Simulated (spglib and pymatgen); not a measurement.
```
ZnPt3
1.0
    3.89855     0.00000     0.00000
    0.00000     3.89855     0.00000
    0.00000     0.00000     3.89855
Zn Pt
1 3
Direct
  0.00000   0.00000   0.00000
  0.50000   0.50000   0.00000
  0.00000   0.50000   0.50000
  0.50000   0.00000   0.50000
```

Task: Give the reciprocal lattice vectors (with 2π) and the volume of the Brillouin zone.

Result: rows in 1/Å:
```
1.6117  0.0000  0.0000
0.0000  1.6117  0.0000
0.0000  0.0000  1.6117
```

Zone volume 4.186 Å⁻³.

Task: How many irreducible k-points remain of a Γ-centred 11×11×11 mesh, with time reversal?

Result: 56 of 1331.

Structure: Materials Project mp-30856, relaxed with DFT. By spglib and pymatgen, symprec 0.01 Å.
